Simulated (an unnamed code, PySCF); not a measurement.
This PySCF input computes a PBE/def2-TZVPD energy:

```python
from pyscf import gto, scf, dft

mol = gto.M(
    atom='''
    C     1.43673347    0.57648017   -0.84040338
    Se    0.47520126   -0.43726147    0.37693803
    C    -1.20517257    0.59640465    0.35660212
    C    -1.97648129    0.47364151   -0.94630578
    H     1.12929210    1.58567134   -1.06995736
    H     2.42116029    0.22890730   -1.11127065
    H    -0.93640566    1.62882835    0.57752650
    H    -1.77348710    0.20873884    1.20153263
    H    -2.25389906   -0.56238967   -1.14276636
    H    -1.38260379    0.82712431   -1.78935315
    H    -2.89137722    1.07085128   -0.90096217
    ''',
    basis='def2-tzvpd',
    charge=0,
    spin=1,
    verbose=4,
)

mf = dft.UKS(mol, xc='pbe').density_fit(auxbasis='def2-universal-jkfit')
mf.grids.level = 3
mf.conv_tol = 1e-9
mf.max_cycle = 100
mf.max_memory = 1500
mf.kernel()
if not mf.converged:
    mf = mf.newton()
    mf.kernel(mf.make_rdm1())
for _ in range(2):
    mo, _, stable, _ = mf.stability(return_status=True)
    if stable:
        break
    mf.kernel(mf.make_rdm1(mo, mf.mo_occ))
mf.analyze()
```

Q: Write an input for the same energy in the unnamed code and say what it gives.

A: 
Input for the unnamed code:
```yaml
crystal:
  periodic: [false, false, false]
  atoms:
    - {symbol: C, position_ang: [1.43673347, 0.57648017, -0.84040338]}
    - {symbol: Se, position_ang: [0.47520126, -0.43726147, 0.37693803]}
    - {symbol: C, position_ang: [-1.20517257, 0.59640465, 0.35660212]}
    - {symbol: C, position_ang: [-1.97648129, 0.47364151, -0.94630578]}
    - {symbol: H, position_ang: [1.12929210, 1.58567134, -1.06995736]}
    - {symbol: H, position_ang: [2.42116029, 0.22890730, -1.11127065]}
    - {symbol: H, position_ang: [-0.93640566, 1.62882835, 0.57752650]}
    - {symbol: H, position_ang: [-1.77348710, 0.20873884, 1.20153263]}
    - {symbol: H, position_ang: [-2.25389906, -0.56238967, -1.14276636]}
    - {symbol: H, position_ang: [-1.38260379, 0.82712431, -1.78935315]}
    - {symbol: H, position_ang: [-2.89137722, 1.07085128, -0.90096217]}
basis:
  gaussian:
    orbitals: def2-TZVPD
hamiltonian:
  xc: {name: PBE}
magnetization: {spin_polarized: true, initial_magnetization: 1}
output: {forces: true}
```
It gives -2519.53910 Eh, and PySCF -2519.53922 Eh, a difference of 0.12 mEh, from the treatment of integrals and grids.

It need not be the lowest isomer of its formula.
